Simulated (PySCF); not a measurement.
Gas-phase reaction: 2 SnF3 + H2 → SnH2F2 + SnF4

Method: PySCF energies plus ideal-gas RRHO corrections (1 bar). † marks an energy on the PBE0/def2-TZVP geometry and frequencies; other levels use their own. MP2 and CCSD(T) freeze the core. Open shells (unrestricted): SnF3 (multiplicity 2); the rest are closed-shell singlets. B3LYP is the form with VWN-RPA correlation. Sn: scalar-relativistic def2 core potential, no spin-orbit coupling. SnF3, SnH2F2: computed as isolated molecules; such fragments, hydroxides, amides, oligomers or adducts are transient or little studied in the gas. MP2 isn't extrapolated to the basis-set limit; its ΔH°(298 K) is -164.7 kJ in def2-SVP and -164.2 kJ in def2-TZVPP. CCSD(T) isn't extrapolated to the basis-set limit; its ΔH°(298 K) is -167.7 kJ in def2-SVP and -168.3 kJ in def2-TZVPP. The harmonic model lacks anharmonicity and excited electronic states, which grow with temperature; levels with a mode under 35 cm⁻¹ are left out.

| level | ΔE electronic, kJ | ΔH°(298 K), kJ | ΔS°(298 K), J/K | ΔG°(1400 K), kJ |
|---|---|---|---|---|
| B3LYP/def2-TZVP† | -119 | -113 | -146 | 93 |
| CCSD(T)/def2-SVP† | -173 | -168 | -146 | 38 |
| CCSD(T)/def2-TZVPP† | -174 | -168 | -146 | 37 |
| HF/def2-TZVP† | -129 | -123 | -146 | 83 |
| MP2/def2-SVP† | -170 | -165 | -146 | 41 |
| PBE/def2-SVP | -112 | -107 | -148 | 101 |
| PBE/def2-TZVP† | -110 | -104 | -146 | 101 |
| r2SCAN/def2-TZVP† | -124 | -118 | -146 | 88 |
| ωB97M-V/def2-TZVP† | -152 | -147 | -146 | 59 |
| ωB97X-V/def2-TZVP† | -166 | -160 | -146 | 45 |
ΔH° is lowest at CCSD(T)/def2-TZVPP† and highest at PBE/def2-TZVP†. No reference value is set beside these.
